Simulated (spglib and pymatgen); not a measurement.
```
Pr(ErS2)3
1.0
   11.00860     0.00000     0.00000
    0.00000     3.96170     0.00000
   -3.64427     0.00000    10.66517
Pr Er S
2 6 12
Direct
  0.54980   0.75000   0.19560
  0.45020   0.25000   0.80440
  0.17920   0.75000   0.00180
  0.82080   0.25000   0.99820
  0.94230   0.75000   0.33300
  0.05770   0.25000   0.66700
  0.66170   0.75000   0.58760
  0.33830   0.25000   0.41240
  0.97750   0.75000   0.11150
  0.02250   0.25000   0.88850
  0.30140   0.75000   0.25140
  0.69860   0.25000   0.74860
  0.89420   0.75000   0.55820
  0.10580   0.25000   0.44180
  0.41840   0.75000   0.59240
  0.58160   0.25000   0.40760
  0.23250   0.75000   0.77120
  0.76750   0.25000   0.22880
  0.61990   0.75000   0.96340
  0.38010   0.25000   0.03660
```

Q: Compute the reciprocal basis b1, b2, b3 (a_i·b_j = 2π δ_ij).

A: rows in 1/Å:
```
0.5708  0.0000  0.1950
0.0000  1.5860  0.0000
0.0000  0.0000  0.5891
```

Zone volume 0.5333 Å⁻³.

Q: Reduce the Γ-centred 3×6×2 Monkhorst–Pack mesh by symmetry and time reversal: how many points are left?

A: 16 of 36.

Coordinates from mp-1105696 of the Materials Project (computed, not measured). Worked out with spglib and pymatgen to 0.01 Å.
